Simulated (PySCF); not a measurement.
Gas-phase reaction: 3 WO₃ + 2 NF₃ = 3 WO₂F₂ + 2 N + O₃

Energies from PySCF (xtb for GFN2), thermal terms from the rigid-rotor harmonic-oscillator model, ideal gas at 1 bar. † marks an energy on the PBE0/def2-TZVP geometry and frequencies; other levels use their own. MP2 and CCSD(T) freeze the core. Open shells (unrestricted): N (multiplicity 4); the rest are closed-shell singlets. GFN2 has no spin-polarisation term. W: scalar-relativistic def2 core potential, no spin-orbit coupling. WO₂F₂: computed as isolated molecules; such fragments, hydroxides, amides, oligomers or adducts are transient or little studied in the gas. MP2 isn't extrapolated to the basis-set limit; its ΔH°(298 K) is -723.9 kJ in def2-SVP and -664.1 kJ in def2-TZVPP. CCSD(T) isn't extrapolated to the basis-set limit; its ΔH°(298 K) is -764.4 kJ in def2-SVP and -720.4 kJ in def2-TZVPP. The harmonic model lacks anharmonicity and excited electronic states, which grow with temperature; levels with a mode under 35 cm⁻¹ are left out. Strong static correlation: O₃. Warning, large T1 diagnostic: O₃, WO₂F₂, WO₃ (CCSD(T)/def2-SVP†). Warning, point group unlike the PBE0 one: WO₂F₂ (GFN2-xTB).

```
level               ΔE electronic, kJ  ΔH°(298 K), kJ  ΔS°(298 K), J/K  ΔG°(1400 K), kJ
------------------  -----------------  --------------  ---------------  ---------------
BLYP/def2-TZVP†                  -520            -530              121             -725
CCSD(T)/def2-SVP†                -754            -764              121             -959
GFN2-xTB                          -42             -44              121             -231
MP2/def2-SVP†                    -714            -724              121             -919
PBE/def2-TZVP†                   -460            -470              121             -665
PBE0/def2-QZVP†                  -608            -618              121             -813
r2SCAN/def2-TZVP†                -632            -642              121             -837
LDA/def2-TZVP†                   -333            -343              121             -538
ωB97M-V/def2-TZVP†               -634            -644              121             -839
ωB97X-V/def2-TZVP†               -635            -645              121             -840
```
ΔH° is lowest at CCSD(T)/def2-SVP† and highest at GFN2-xTB. No reference value is set beside these.
